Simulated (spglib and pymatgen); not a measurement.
**Rb6HgSe4: one structure**

A powder of Rb₆HgSe₄ is hexagonal.

Simulated powder pattern, Mo Kα, λ = 0.71073 Å (kinematic, ideal powder, no thermal factors, no anomalous dispersion; the 18 strongest lines at most, above 1 %, up to 2θ = 45°):

| 2θ (°) | I/Imax (%) |
|---|---|
| 4.36 | 56 |
| 6.57 | 48 |
| 10.75 | 20 |
| 12.41 | 19 |
| 12.56 | 79 |
| 13.16 | 76 |
| 14.01 | 25 |
| 15.15 | 100 |
| 15.39 | 31 |
| 17.17 | 24 |
| 18.78 | 20 |
| 21.52 | 15 |
| 21.66 | 18 |
| 22.49 | 19 |
| 24.22 | 29 |
| 26.26 | 18 |
| 27.23 | 15 |
| 27.95 | 15 |

Question: Index the lines and give the lattice centring and cell parameters.

Answer: Centring P, a = b = 10.783 Å, c = 8.302 Å, α = β = 90.00°, γ = 120.00°. Lines: 4.36° (1 0 -1 0), 6.57° (1 0 -1 1), 10.75° (1 0 -1 2), 12.41° (1 1 -2 2), 12.56° (2 1 -3 1), 13.16° (2 0 -2 2), 14.01° (3 0 -3 1), 15.15° (2 2 -4 0), 15.39° (1 0 -1 3), 17.17° (2 0 -2 3), 18.78° (2 1 -3 3), 21.52° (3 2 -5 2), 21.66° (3 1 -4 3), 22.49° (5 0 -5 1), 24.22° (3 2 -5 3), 26.26° (2 0 -2 5), 27.23° (4 3 -7 1), 27.95° (5 2 -7 1). The structure behind the pattern has space group P6₃mc (No. 186); the lines alone need not fix it.

Structure: Materials Project mp-1190907, relaxed with DFT. Worked out with spglib and pymatgen to 0.01 Å.
